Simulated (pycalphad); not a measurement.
All values are pycalphad results on the COST 507 light-alloy database (1999) (1 atm), not direct measurements. The data set is of 1999 and partly superseded. The system is extrapolated from its subsystems; higher-order compounds may be missing. Diffusion is slow at the low end, where real alloys seldom reach equilibrium.

## Al-0.63Cu-0.56Zn-0.57Mg (at.%): equilibrium cooling sequence

| T (K) | phases above | phases below |
|---|---|---|
| 924.9 | LIQUID | FCC_A1 + LIQUID |
| 881.9 | FCC_A1 + LIQUID | FCC_A1 |
| 663.7 | FCC_A1 | ALCU_THETA + FCC_A1 |
| 562.2 | ALCU_THETA + FCC_A1 | ALCU_THETA + FCC_A1 + SPHASE |
| 468.4 | ALCU_THETA + FCC_A1 + SPHASE | ALCU_THETA + FCC_A1 + LAVES_C14 + SPHASE |

Changes were sought between steps of 25 K, so a narrower field can be missed.

Database names, with the compositions (at.%) that they take in these runs: ALCU_THETA: Al 67 Cu 33; SPHASE: Al 50 Cu 25 Mg 25; LAVES_C14: Zn 57-64 Mg 33 Al 2-6 Cu 1-3. FCC_A1 is fcc.
